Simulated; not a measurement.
## SnSe structure problem

An unreduced description of a crystal follows.

```cif
data_SeSn
_chemical_formula_sum 'Se1 Sn1'
_space_group_name_H-M_alt 'P 1'
_space_group_IT_number 1
_cell_length_a 6.35221
_cell_length_b 5.18656
_cell_length_c 5.18655
_cell_angle_alpha 120.000
_cell_angle_beta 90.000
_cell_angle_gamma 144.736
loop_
_space_group_symop_operation_xyz
  'x, y, z'
loop_
_atom_site_label
_atom_site_type_symbol
_atom_site_fract_x
_atom_site_fract_y
_atom_site_fract_z
_atom_site_occupancy
Se1 Se 0.37539 0.12949 0.09894 1
Sn1 Sn 0.87539 0.12949 0.09894 1
```

Question: Find the space group, the conventional cell and the occupied Wyckoff positions.

Answer: Cubic, point group m-3m, Pearson symbol cP2, CsCl type structure; the primitive cell holds 2 atoms. Sites, in one of the equivalent choices of origin:

Space group Pm-3m (No. 221); a = b = c = 3.6674 Å, α = β = γ = 90.00°

```
atom  site  symmetry       x       y       z
----  ----  --------  ------  ------  ------
Sn      1a      m-3m  0.0000  0.0000  0.0000
Se      1b      m-3m  0.5000  0.5000  0.5000
```

The structure was relaxed: r2SCAN, not spin-polarised, no dispersion term. This is a model phase: the elements were set into a structure type, and it need not exist. Worked out with spglib and pymatgen to 0.01 Å.
